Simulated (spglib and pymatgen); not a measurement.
Space group Fm-3m (No. 225); a = b = c = 10.4376 Å, α = β = γ = 90.00°

| atom | site | symmetry | x | y | z |
|---|---|---|---|---|---|
| K | 8c | -43m | 0.2500 | 0.2500 | 0.2500 |
| Re | 4a | m-3m | 0.0000 | 0.0000 | 0.0000 |
| Br | 24e | 4m.m | 0.0000 | 0.0000 | 0.2417 |

Problem. Expand the sites to the full conventional cell.

Solution. 36 atoms, in fractional coordinates:

| atom | x | y | z |
|---|---|---|---|
| K | 0.2500 | 0.2500 | 0.2500 |
| K | 0.2500 | 0.2500 | 0.7500 |
| K | 0.2500 | 0.7500 | 0.2500 |
| K | 0.2500 | 0.7500 | 0.7500 |
| K | 0.7500 | 0.2500 | 0.2500 |
| K | 0.7500 | 0.2500 | 0.7500 |
| K | 0.7500 | 0.7500 | 0.2500 |
| K | 0.7500 | 0.7500 | 0.7500 |
| Re | 0.0000 | 0.0000 | 0.0000 |
| Re | 0.0000 | 0.5000 | 0.5000 |
| Re | 0.5000 | 0.0000 | 0.5000 |
| Re | 0.5000 | 0.5000 | 0.0000 |
| Br | 0.0000 | 0.0000 | 0.2417 |
| Br | 0.0000 | 0.0000 | 0.7583 |
| Br | 0.0000 | 0.2417 | 0.0000 |
| Br | 0.0000 | 0.2583 | 0.5000 |
| Br | 0.0000 | 0.5000 | 0.2583 |
| Br | 0.0000 | 0.5000 | 0.7417 |
| Br | 0.0000 | 0.7417 | 0.5000 |
| Br | 0.0000 | 0.7583 | 0.0000 |
| Br | 0.2417 | 0.0000 | 0.0000 |
| Br | 0.2417 | 0.5000 | 0.5000 |
| Br | 0.2583 | 0.0000 | 0.5000 |
| Br | 0.2583 | 0.5000 | 0.0000 |
| Br | 0.5000 | 0.0000 | 0.2583 |
| Br | 0.5000 | 0.0000 | 0.7417 |
| Br | 0.5000 | 0.2417 | 0.5000 |
| Br | 0.5000 | 0.2583 | 0.0000 |
| Br | 0.5000 | 0.5000 | 0.2417 |
| Br | 0.5000 | 0.5000 | 0.7583 |
| Br | 0.5000 | 0.7417 | 0.0000 |
| Br | 0.5000 | 0.7583 | 0.5000 |
| Br | 0.7417 | 0.0000 | 0.5000 |
| Br | 0.7417 | 0.5000 | 0.0000 |
| Br | 0.7583 | 0.0000 | 0.0000 |
| Br | 0.7583 | 0.5000 | 0.5000 |

Structure: Materials Project mp-23021, relaxed with DFT. By spglib and pymatgen, symprec 0.01 Å.
